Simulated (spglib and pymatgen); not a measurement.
# BaTi₄O₉: a form to analyse

Space group Pmmn, origin choice 1 (No. 59); a = 3.7973 Å, b = 14.5993 Å, c = 6.3312 Å, α = β = γ = 90.00°

```
atom  site  symmetry       x       y       z
----  ----  --------  ------  ------  ------
Ba      2b       mm2  0.0000  0.5000  0.2877
Ti      4e       m..  0.0000  0.1220  0.2539
Ti      4e       m..  0.5000  0.2878  0.1934
O       2a       mm2  0.0000  0.0000  0.3392
O       4e       m..  0.0000  0.1543  0.5619
O       4e       m..  0.5000  0.4009  0.0425
O       4e       m..  0.0000  0.2604  0.1507
O       4e       m..  0.5000  0.1509  0.2593
```

List the spots of the zero-order Laue zone for the beam along [211].

one of each Friedel pair, out to 0.82 1/Å (kinematic intensities, thin crystal, no double diffraction; above 0.5 % of the strongest):

| hkl | g (1/Å) | d (Å) | I (%) |
|---|---|---|---|
| 0 1 -1 | 0.172 | 5.809 | 11 |
| 1 -1 -1 | 0.315 | 3.178 | 5.0 |
| 1 -3 1 | 0.369 | 2.706 | 1.4 |
| 1 0 -2 | 0.411 | 2.432 | 26 |
| 1 -4 2 | 0.494 | 2.024 | 12 |
| 0 3 -3 | 0.516 | 1.936 | 100 |
| 1 1 -3 | 0.546 | 1.830 | 4.3 |
| 2 -3 -1 | 0.587 | 1.704 | 18 |
| 2 -4 0 | 0.594 | 1.684 | 0.7 |
| 1 -5 3 | 0.641 | 1.560 | 34 |
| 2 -5 1 | 0.648 | 1.544 | 87 |
| 0 4 -4 | 0.689 | 1.452 | 23 |
| 2 -1 -3 | 0.712 | 1.405 | 4.1 |
| 2 -6 2 | 0.739 | 1.353 | 12 |
| 1 -6 4 | 0.798 | 1.253 | 27 |
| 2 0 -4 | 0.823 | 1.216 | 30 |

The structure is the DFT-relaxed one (GGA, GGA+U or r2SCAN) of Materials Project entry mp-3175. Worked out with spglib and pymatgen to 0.01 Å.
